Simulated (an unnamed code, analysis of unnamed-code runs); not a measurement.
## Does Pb_La go to the (001) surface of LaTeCl?

Question: does neutral Pb_La prefer the (001) surface of LaTeCl or the inside, and by how much? The same defect is put at one site in each of several layers from the top towards the middle of one slab. Model: a cell of 48 host atoms with 1 La taken out and 1 Pb put in.

Method: plane-wave PAW DFT, PBEsol; a slab with vacuum, neutral defects, in the unnamed code.

## (1) The structure

The cell holds 48 atoms: 15 La, 16 Te, 16 Cl and 1 Pb. Its edges and angles: a = 9.110 Å, b = 9.110 Å, c = 27.000 Å, α = 90.0°, β = 90.0°, γ = 90.0°. It derives from LaTeCl (space group P4/nmm), repeated 2×2×1. Vacuum lies along c. Nearest the centre at fractional (0.750, 0.500, 0.721): Pb28 at 0.00 Å, Cl36 at 2.99 Å, Cl11 at 2.99 Å, Cl48 at 2.99 Å, Cl35 at 2.99 Å, Te7 at 3.38 Å, Te31 at 3.39 Å, Te19 at 3.39 Å.

As a file:

```xyz
48
Lattice="9.1104 0.0000 0.0000 0.0000 9.1104 0.0000 0.0000 0.0000 27.0000" Properties=species:S:1:pos:R:3
La    4.5608    2.2805    7.5267
La    2.2817    4.5575   11.4000
La    4.5581    2.2786   15.6019
La    2.2782    4.5582   19.4768
Te    4.5597    2.2783   12.3668
Te    2.2815    4.5526    6.4678
Te    4.5562    2.2849   20.5331
Te    2.2809    4.5575   14.6340
Cl    4.5591    4.5565    9.4581
Cl    2.2831    2.2780    9.4591
Cl    4.5562    4.5572   17.5424
Cl    2.2787    2.2807   17.5460
La    4.5600    6.8332    7.5240
La    2.2820    9.1116   11.3999
La    4.5564    6.8350   15.6028
La    2.2757    9.1132   19.4775
Te    4.5579    6.8352   12.3687
Te    2.2803    9.1121    6.4690
Te    4.5526    6.8348   20.5339
Te    2.2792    9.1128   14.6353
Cl    4.5596    9.1106    9.4572
Cl    2.2820    6.8336    9.4558
Cl    4.5563    9.1132   17.5461
Cl    2.2782    6.8350   17.5443
La    9.1192    2.2745    7.5261
La    6.8383    4.5553   11.3992
La    9.1134    2.2805   15.6028
Pb    6.8320    4.5567   19.4762
Te    9.1147    2.2798   12.3680
Te    6.8368    4.5551    6.4683
Te    9.1086    2.2828   20.5341
Te    6.8363    4.5554   14.6338
Cl    9.1165    4.5550    9.4563
Cl    6.8382    2.2782    9.4586
Cl    9.1114    4.5579   17.5445
Cl    6.8347    2.2799   17.5437
La    9.1151    6.8329    7.5251
La    6.8365    9.1114   11.4016
La    9.1124    6.8340   15.6022
La    6.8344    9.1134   19.4772
Te    9.1140    6.8326   12.3674
Te    6.8368    9.1096    6.4677
Te    9.1116    6.8393   20.5335
Te    6.8349    9.1136   14.6354
Cl    9.1155    9.1102    9.4581
Cl    6.8374    6.8334    9.4582
Cl    9.1118    9.1135   17.5450
Cl    6.8344    6.8351   17.5436
```

The cell's shortest repeat is 9.1 Å.

## (2) The clean slab

The slab is cut stoichiometric, symmetric and without a dipole, at the in-plane lattice of the database's bulk structure, and all its atoms relax. Miller indices refer to pymatgen's conventional standard cell, whose axes can be ordered otherwise than in the space-group symbol.

Input file slab/input.yaml:

```yaml
crystal:
  lattice:
    - [4.55521, 0.0, 0.0]
    - [0.0, 4.55521, 0.0]
    - [0.0, 0.0, 27.0]
  atoms:
    - { symbol: La, position: [1.0, 0.5, 0.2716904] }
    - { symbol: La, position: [0.5, 1.0, 0.4201572] }
    - { symbol: La, position: [1.0, 0.5, 0.5798428] }
    - { symbol: La, position: [0.5, 1.0, 0.7283096] }
    - { symbol: Te, position: [1.0, 0.5, 0.4574536] }
    - { symbol: Te, position: [0.5, 1.0, 0.234394] }
    - { symbol: Te, position: [1.0, 0.5, 0.765606] }
    - { symbol: Te, position: [0.5, 1.0, 0.5425464] }
    - { symbol: Cl, position: [1.0, 1.0, 0.3459238] }
    - { symbol: Cl, position: [0.5, 0.5, 0.3459238] }
    - { symbol: Cl, position: [1.0, 1.0, 0.6540762] }
    - { symbol: Cl, position: [0.5, 0.5, 0.6540762] }
basis:
  ecutwfc: 420
  xc_grid: 2
hamiltonian:
  xc: pbesol
kpoints:
  mp_grid: { grid: [4, 4, 1] }
scf:
  occupations: { method: fermi_dirac, width: 0.01 }
  max_iter: 80
relax:
  f_tol: 0.01
  max_steps: 100
  random_displacement: { amplitude: 0.03, seed: 7272 }
output:
  forces: true
  eigenvalues: true
```

On the command line:

```console
$ dft run input.yaml --threads 4 --pin off --max-ram 18841MiB --backend cpu --events-out ev --progress --plain --runs-dir out
```

Numbers of over 12 decimals in the logs are rounded to 6 here.

Log:

```text
[... repeated set-up lines and file paths are left out, and long positions are rounded to six places ...]
The last accepted step is kept in <dir> (removed where the run ends without a failure and the disk answers)
Engine: dft, aarch64-unknown-linux-gnu
Pseudopotentials: kind: paw
Pseudopotential: La, paw, valence charge 11, recommended cutoff 420 eV (normal), La.paw
Pseudopotential: Te, paw, valence charge 16, recommended cutoff 420 eV (normal), Te.paw
Pseudopotential: Cl, paw, valence charge 7, recommended cutoff 420 eV (normal), Cl.paw
Functional definition: PBEsol
  exchange = pbesol_x
  correlation = pbesol_c
Crystal: 12 atoms, lattice volume = 560.248 Å³
Basis set: ecut = 420 eV, 10971 PW (Γ), exchange–correlation on 64×64×384 points (8 copies of the dense FFT grid, shifted against one another)
Bands: 82, of which v1, the nominal top of the filled ones, is band 68 counted from 1 (67 counted from 0)
Symmetry: 1 space group operations
k-points: 10 of 16 (time reversal used)
Non-local potential: La, projectors of the file, l = 0: 3, l = 1: 2, l = 2: 2, l = 3: 3
Non-local potential: Te, projectors of the file, l = 0: 2, l = 1: 2, l = 2: 2, l = 3: 2
Non-local potential: Cl, projectors of the file, l = 0: 2, l = 1: 2, l = 2: 2
PAW form: soft (Blöchl's): semilocal exchange-correlation on the pseudo side does not see the compensation charge
PAW frozen core: La, regenerated for the run's functional, and the local potential with it (the file was generated under x = pbe(κ = 0.804, μ = 0.219515), c = pbe(β = 0.066725))
PAW frozen core: Te, regenerated for the run's functional, and the local potential with it (the file was generated under x = pbe(κ = 0.804, μ = 0.219515), c = pbe(β = 0.066725))
PAW frozen core: Cl, regenerated for the run's functional, and the local potential with it (the file was generated under x = pbe(κ = 0.804, μ = 0.219515), c = pbe(β = 0.066725))
PAW one-centre angular grid: La, 590 points (default); XC on 64 Gauss nodes
PAW one-centre angular grid: Te, 590 points (default); XC on 64 Gauss nodes
PAW one-centre angular grid: Cl, 110 points (default); XC on 64 Gauss nodes
Initial density: superposition of atomic densities (neutral atoms: chi_scale 0, normalization atom), corrected by the library's trained network
Initial wavefunctions: pseudopotential atomic-orbital guess
Functional: x = pbesol(κ = 0.804, μ = 0.123457), c = pbesol(β = 0.046)
SCF iter   1: F=—  HF=-56516.900690 eV  |F-HF|=—  |Δ(HF+E_count)|=         —  Δρ=3.86e-3  dr2=1.15e-1  ethr=1.77e-3  ⟨swp⟩=8.5  Hψ=3404  notcnv=0
[...]
relax step   5: F+E_penalty+E_count = -56516.97899143 eV  Δ(F+E_penalty+E_count) = -2.165e-8 eV  max|allowed force component| = 7.753e-3 eV/Å  Δτ_max = 0.0000 Å  (2 SCF iters, accepted)
SCF converged after 2 iterations
Free energy (F): -56516.978991 eV
Harris-Foulkes:  -56516.978991 eV  (|F-HF|=1.64e-8)
Internal energy: -56516.978991 eV  (E = F + TS)
E sigma→0 (E₀):  -56516.978991 eV
Fermi energy:    3.861169 eV
--- Per-component energies (eV) ---
  E_band       = -1928.013530
  E_kinetic    = 2127.543430
  E_local      = -64817.055881  (includes V_loc(G=0)·N_el)
  E_nonlocal   = -720.145840
  E_hartree    = 32375.577227
  E_xc         = -1469.089220
  E_vxc        = -1489.226291  (∫ρ·V_xc dr)
  E_paw        = -42227.593964  (= ΣΔE_a)
  E_vpaw       = -1780.283067  (= ΣTr[D̂ρ^β])
  E_aug_tail   = -0.000369  (compensation charges beyond the density's cutoff)
  E_ewald      = 18211.294598
  E_core_change = 2.491027  (= ΣΔE_core)
  E_smearing   = -0.000000  (= −TS)
  E_closure    = -0.000000  (closes the sum)
  Σ components = -56516.978991   (vs F -56516.978991, Δ=0.00e0)
--- Forces (eV/Å), atoms counted from 1 ---
  atom   1  La    -0.00164110    -0.00176471    -0.00731058
  atom   2  La    -0.00157431    -0.00075644     0.00775190
  atom   3  La     0.00094283     0.00058336    -0.00341247
  atom   4  La     0.00178385     0.00219434     0.00461253
  atom   5  Te     0.00374803    -0.00163400     0.00634499
  atom   6  Te     0.00029470     0.00087911    -0.00092094
  atom   7  Te    -0.00054831    -0.00160580    -0.00083837
  atom   8  Te    -0.00356666     0.00182399    -0.00539567
  atom   9  Cl     0.00015169     0.00031848     0.00006018
  atom  10  Cl     0.00084175     0.00130418    -0.00064532
  atom  11  Cl    -0.00071212    -0.00134895     0.00020591
  atom  12  Cl     0.00028136     0.00000807    -0.00045977
  max |Σ_I F_I| component: 7.62e-6 eV/Å
--- Band table (eV; the first three rows and the last of 10) ---
  k-point 0: bands = ["-31.9478", "-31.9448", "-31.9377", "-31.9363", [... 74 left out ...] "5.3819", "5.3819", "5.5092", "5.5092"]
  k-point 1: bands = ["-31.9476", "-31.9454", "-31.9373", "-31.9362", [... 74 left out ...] "5.3989", "5.3994", "5.4488", "5.4558"]
  [... further k-points left out ...]
--- Relaxed structure (5 steps of the walk, 5 accepted, 0 SCFs on fresh bases) ---
  F+E_penalty+E_count = -56516.97899143 eV   max|allowed force component| = 7.753e-3 eV/Å
  atoms:
    - { symbol: La, position: [1.000844, 0.500630, 0.278835] }
    - { symbol: La, position: [0.500633, 1.000499, 0.422199] }
    - { symbol: La, position: [1.000650, 0.500201, 0.577852] }
    - { symbol: La, position: [0.500383, 1.000055, 0.721271] }
    - { symbol: Te, position: [1.000382, 0.500531, 0.458028] }
    - { symbol: Te, position: [0.500712, 1.000383, 0.239690] }
    - { symbol: Te, position: [1.000560, 0.500438, 0.760431] }
    - { symbol: Te, position: [0.500875, 1.000146, 0.542025] }
    - { symbol: Cl, position: [1.000642, 1.000477, 0.350321] }
    - { symbol: Cl, position: [0.500641, 0.500415, 0.350329] }
    - { symbol: Cl, position: [1.000588, 1.000293, 0.649755] }
    - { symbol: Cl, position: [0.500590, 0.500204, 0.649762] }
```

The job ended after 58 s (4 threads of Arm Neoverse V2, shared host; peak memory 1.4 GiB).

Relaxation path:

| step | energy less that of the first step (eV) | largest force component (eV/Å) |
| --- | --- | --- |
| 1 | 0.0000 | 0.4123 |
| 2 | -0.0657 | 0.3874 |
| 3 | -0.0887 | 0.0801 |
| 4 | -0.0909 | 0.0078 |
| 5 | -0.0909 | 0.0078 |

The atoms that moved most (Å, from the sites as typed, ahead of the random displacement, the mean shift of all atoms taken out):

| atom | dx | dy | dz | length |
| --- | --- | --- | --- | --- |
| La1 | 0.001 | 0.001 | 0.192 | 0.192 |
| La4 | -0.001 | -0.001 | -0.191 | 0.191 |
| Te6 | 0.000 | 0.000 | 0.142 | 0.142 |
| Te7 | 0.000 | 0.000 | -0.141 | 0.141 |
| Cl10 | 0.000 | 0.000 | 0.118 | 0.118 |
| Cl11 | 0.000 | 0.000 | -0.118 | 0.118 |
| Cl9 | 0.000 | 0.001 | 0.118 | 0.118 |
| Cl12 | 0.000 | -0.001 | -0.118 | 0.118 |

With the common shift taken out, atoms move by up to 0.19 Å from the bulk-cut sites, and by up to 0.19 Å along the normal.

On a dense mesh the slab's energy differs by 1 meV an atom, so the sampling is kept; the layers are compared at one sampling, where most of this error should cancel, which was not tested.

## (3) Does the supercell reconstruct?

The clean supercell is relaxed from displaced atoms, since a reconstruction that only the larger cell allows would otherwise be counted to the defect.

Input file pristine.relax/input.yaml:

```yaml
crystal:
  lattice:
    - [9.11042, 0.0, 0.0]
    - [0.0, 9.11042, 0.0]
    - [0.0, 0.0, 27.0]
  atoms:
    - { symbol: La, position: [0.50042177, 0.25031476, 0.27883453] }
    - { symbol: La, position: [0.25031654, 0.50024965, 0.42219943] }
    - { symbol: La, position: [0.50032483, 0.25010046, 0.5778523] }
    - { symbol: La, position: [0.25019144, 0.50002742, 0.72127137] }
[... 38 atom lines left out ...]
    - { symbol: Te, position: [1.00027997, 0.7502188, 0.76043127] }
    - { symbol: Te, position: [0.75043749, 1.00007302, 0.54202453] }
    - { symbol: Cl, position: [1.0003209, 1.00023837, 0.35032104] }
    - { symbol: Cl, position: [0.7503206, 0.75020752, 0.35032902] }
    - { symbol: Cl, position: [1.00029382, 1.00014629, 0.64975485] }
    - { symbol: Cl, position: [0.75029523, 0.75010179, 0.64976243] }
basis:
  ecutwfc: 420
  xc_grid: 2
hamiltonian:
  xc: pbesol
kpoints:
  mp_grid: { grid: [2, 2, 1] }
scf:
  occupations: { method: fermi_dirac, width: 0.01 }
  max_iter: 80
output:
  forces: true
relax:
  f_tol: 0.015
  max_steps: 80
  random_displacement: { amplitude: 0.05, seed: 7281 }
```

Log:

```text
[...]
Crystal: 48 atoms, lattice volume = 2240.993 Å³
Basis set: ecut = 420 eV, 43791 PW (Γ), exchange–correlation on 128×128×384 points (8 copies of the dense FFT grid, shifted against one another)
Bands: 327, of which v1, the nominal top of the filled ones, is band 272 counted from 1 (271 counted from 0)
Symmetry: 1 space group operations
k-points: 4
[...]
SCF iter   1: F=—  HF=-226067.729946 eV  |F-HF|=—  |Δ(HF+E_count)|=         —  Δρ=3.89e-3  dr2=4.59e-1  ethr=1.77e-3  ⟨swp⟩=8.5  Hψ=5712  notcnv=0  defer=8
[...]
SCF iter   8: F=-226067.695471 eV  HF=-226067.695471 eV  |F-HF|=3.59e-7  |Δ(HF+E_count)|=   3.37e-7  Δρ=2.77e-6  dr2=6.45e-7  ethr=1.03e-9  ⟨swp⟩=5.0  Hψ=3640  notcnv=0
SCF 1 converged in 8 iterations: F = -226067.695471 eV  dr2 = 6.45e-7
[...]
- { symbol: Te, position: [0.249835, 0.999921, 0.239617] }
    - { symbol: Te, position: [0.499261, 0.749955, 0.760541] }
    - { symbol: Te, position: [0.249716, 1.000002, 0.542072] }
    - { symbol: Cl, position: [0.500023, 0.999757, 0.350294] }
    - { symbol: Cl, position: [0.250026, 0.749822, 0.350241] }
    - { symbol: Cl, position: [0.499662, 1.000048, 0.649881] }
    - { symbol: Cl, position: [0.249607, 0.749977, 0.649816] }
[...]
- { symbol: La, position: [1.000061, 0.749746, 0.278731] }
    - { symbol: La, position: [0.749945, 0.999849, 0.422307] }
    - { symbol: La, position: [0.999759, 0.749869, 0.577884] }
    - { symbol: La, position: [0.749714, 1.000073, 0.721404] }
    - { symbol: Te, position: [0.999936, 0.749716, 0.458079] }
    - { symbol: Te, position: [0.749983, 0.999654, 0.239571] }
    - { symbol: Te, position: [0.999677, 0.750457, 0.760524] }
    - { symbol: Te, position: [0.749768, 1.000091, 0.542079] }
    - { symbol: Cl, position: [1.000107, 0.999712, 0.350326] }
    - { symbol: Cl, position: [0.750047, 0.749806, 0.350330] }
    - { symbol: Cl, position: [0.999695, 1.000077, 0.649841] }
    - { symbol: Cl, position: [0.749715, 0.749988, 0.649790] }
[key lines of the parts left out:]
SCF converged after 4 iterations
Free energy (F): -226067.915818 eV
Fermi energy:    3.861652 eV
```

The job ended after 4.4 min (4 threads; peak memory 13 GiB).

Atoms end at most 0.01 Å from the small cell's positions, so the small cell's structure is at least a local minimum.

[end of part 1 of 3]

[Logs are printed without paths, hosts, clocks, repeated set-up lines and the standing remarks that a program may print on its own settings, such as how far it seeks lower states.]

[Hosts, paths, dates, database ids (printed as entryN), source tags and the programs' standing remarks are cut or masked in the printed files.]

[Maps of the electrostatic potential energy from the unnamed code leave out the sawtooth potential of an applied field or a dipole correction, so their vacuum need not be flat.]
